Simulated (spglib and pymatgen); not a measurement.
Simulated powder pattern, Cu Kα, λ = 1.54184 Å (kinematic, ideal powder, no thermal factors, no anomalous dispersion; the 14 strongest lines at most, above 1 %, up to 2θ = 90°):

```json
[
 {"2θ (°)": "12.46", "I/Imax (%)": "41"},
 {"2θ (°)": "13.04", "I/Imax (%)": "26"},
 {"2θ (°)": "18.67", "I/Imax (%)": "23"},
 {"2θ (°)": "27.14", "I/Imax (%)": "82"},
 {"2θ (°)": "27.19", "I/Imax (%)": "36"},
 {"2θ (°)": "27.30", "I/Imax (%)": "73"},
 {"2θ (°)": "27.99", "I/Imax (%)": "67"},
 {"2θ (°)": "28.03", "I/Imax (%)": "100"},
 {"2θ (°)": "28.33", "I/Imax (%)": "24"},
 {"2θ (°)": "28.39", "I/Imax (%)": "50"},
 {"2θ (°)": "30.73", "I/Imax (%)": "96"},
 {"2θ (°)": "32.41", "I/Imax (%)": "42"},
 {"2θ (°)": "36.96", "I/Imax (%)": "27"},
 {"2θ (°)": "46.61", "I/Imax (%)": "26"}
]
```

Task: Which structure gives this pattern?
(A) Tl3BiI6, P2₁/c (No. 14), a = 14.0165 Å, b = 9.2790 Å, c = 13.9621 Å, α = γ = 90.00°, β = 104.34°
(B) CaTlI3, Cmcm (No. 63), a = 4.5787 Å, b = 15.1750 Å, c = 11.6518 Å, α = β = γ = 90.00°
(C) TlBiF4, P2₁/m (No. 11), a = 6.3003 Å, b = 3.7060 Å, c = 8.3422 Å, α = γ = 90.00°, β = 97.25°
(D) Ni4(Bi4I)3, Cmcm (No. 63), a = 4.0857 Å, b = 16.0933 Å, c = 34.9305 Å, α = β = γ = 90.00°

Result: A, Tl3BiI6, P2₁/c (No. 14), a = 14.0165 Å, b = 9.2790 Å, c = 13.9621 Å, α = γ = 90.00°, β = 104.34°

Other candidates: Ni4(Bi4I)3, DFT-relaxed, Materials Project mp-541751; CaTlI3, DFT-relaxed, Materials Project mp-1206188; TlBiF4, DFT-relaxed, Materials Project mp-674849.

Structure: Materials Project mp-571219, relaxed with DFT. By spglib and pymatgen, symprec 0.01 Å.
